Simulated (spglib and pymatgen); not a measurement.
## RbHO: one structure

Space group Cmc2₁ (No. 36); a = 4.1178 Å, b = 10.7881 Å, c = 4.2027 Å, α = β = γ = 90.00°

```tsv
atom	site	symmetry	x	y	z
Rb	4a	m..	0.0000	0.3618	0.2611
H	4a	m..	0.0000	0.0322	0.3968
O	4a	m..	0.0000	0.0982	0.2375
```

Q: List the strongest reflections for Cu Kα radiation (λ = 1.54184 Å).

A: Simulated powder pattern, Cu Kα, λ = 1.54184 Å (kinematic, ideal powder, no thermal factors, no anomalous dispersion; the 30 strongest lines at most, above 1 %, up to 2θ = 90°):

| 2θ (°) | I/Imax (%) | hkl |
|---|---|---|
| 23.12 | 29 | (110) |
| 26.89 | 61 | (021) |
| 31.53 | 100 | (111) |
| 33.07 | 38 | (130) |
| 33.22 | 33 | (040) |
| 39.58 | 33 | (131) |
| 39.71 | 6.9 | (041) |
| 43.05 | 18 | (002) |
| 43.98 | 18 | (200) |
| 49.42 | 9.4 | (112) |
| 52.31 | 20 | (221) |
| 52.61 | 25 | (151) |
| 55.33 | 17 | (132) |
| 55.43 | 14 | (042) |
| 55.60 | 7.9 | (061) |
| 56.21 | 13 | (240) |
| 63.23 | 11 | (202) |
| 64.57 | 8.3 | (170) |
| 69.30 | 4.8 | (023) |
| 71.70 | 8.0 | (113) |
| 73.05 | 7.8 | (311) |
| 73.32 | 12 | (242) |
| 73.46 | 7.0 | (261) |
| 77.88 | 3.8 | (331) |
| 80.78 | 8.9 | (172) |
| 85.81 | 5.7 | (223) |
| 86.05 | 6.3 | (153) |
| 87.34 | 6.0 | (351) |
| 87.97 | 5.9 | (191) |
| 89.54 | 4.6 | (332) |

Coordinates from mp-626620 of the Materials Project (computed, not measured). (spglib and pymatgen; tolerance 0.01 Å.)
